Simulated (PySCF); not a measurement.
Gas-phase reaction: 2 I₂ + 2 C₂H₅ + H₂ → 4 CH₃I

Energies from PySCF, thermal terms from the rigid-rotor harmonic-oscillator model, ideal gas at 1 bar. † marks an energy on the PBE0/def2-TZVP geometry and frequencies; other levels use their own. CCSD(T) freezes the core. Open shells (unrestricted): C₂H₅ (multiplicity 2); the rest are closed-shell singlets. B3LYP is the form with VWN-RPA correlation. I: scalar-relativistic def2 core potential, no spin-orbit coupling. CCSD(T) isn't extrapolated to the basis-set limit.

CCSD(T)/def2-TZVPP† gives ΔH°(298 K) = -340 kJ.

Problem. What do B3LYP/def2-TZVP†, PBE/def2-SVP, r2SCAN/def2-TZVP† give?

Solution. B3LYP/def2-TZVP†: -280 kJ; PBE/def2-SVP: -298 kJ; r2SCAN/def2-TZVP†: -275 kJ. For scale, ΔH°(298 K) is -340 kJ at this level, -315 kJ at ωB97M-V/def2-TZVP†, and runs from -363 to -196 kJ over the 18 levels computed.
